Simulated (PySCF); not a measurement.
Gas-phase reaction: SnCl4 + 2 O → SnO2 + 2 Cl2

Computed with PySCF and rigid-rotor harmonic-oscillator thermochemistry at 1 bar. † marks an energy on the PBE0/def2-TZVP geometry and frequencies; other levels use their own. MP2 and CCSD(T) freeze the core. Open shells (unrestricted): O (multiplicity 3, electronic degeneracy 9); the rest are closed-shell singlets. Spin-orbit splitting is ignored; it lowers the true energy and changes the entropy of O. B3LYP is the form with VWN-RPA correlation. Sn: scalar-relativistic def2 core potential, no spin-orbit coupling. SnO2: computed as isolated molecules; such fragments, hydroxides, amides, oligomers or adducts are transient or little studied in the gas. MP2 isn't extrapolated to the basis-set limit; its ΔH°(298 K) is 147.7 kJ in def2-SVP and -3.5 kJ in def2-TZVPP. CCSD(T) isn't extrapolated to the basis-set limit; its ΔH°(298 K) is 196.8 kJ in def2-SVP and 67.8 kJ in def2-TZVPP. The harmonic model lacks anharmonicity and excited electronic states, which grow with temperature; levels with a mode under 35 cm⁻¹ are left out. Soft modes under 120 cm⁻¹ make the harmonic entropy rough for SnCl4. Warning, large T1 diagnostic: SnO2 (CCSD(T)/def2-TZVPP†).

```csv
level,"ΔE electronic, kJ","ΔH°(298 K), kJ","ΔS°(298 K), J/K","ΔG°(1600 K), kJ"
B3LYP/def2-TZVP†,9,10,10,20
BLYP/def2-TZVP†,-112,-110,10,-100
CCSD(T)/def2-TZVPP†,66,68,10,77
HF/def2-TZVP†,627,629,10,639
MP2/def2-SVP†,146,148,10,157
PBE/def2-SVP,-27,-27,12,-22
PBE/def2-TZVP†,-109,-107,10,-97
PBE0/def2-QZVP†,46,48,10,58
PBE0/def2-TZVP,56,58,10,68
r2SCAN/def2-TZVP†,32,34,10,44
ωB97M-V/def2-TZVP†,64,66,10,76
```
ΔH° is lowest at BLYP/def2-TZVP† and highest at HF/def2-TZVP†. No reference value is set beside these.
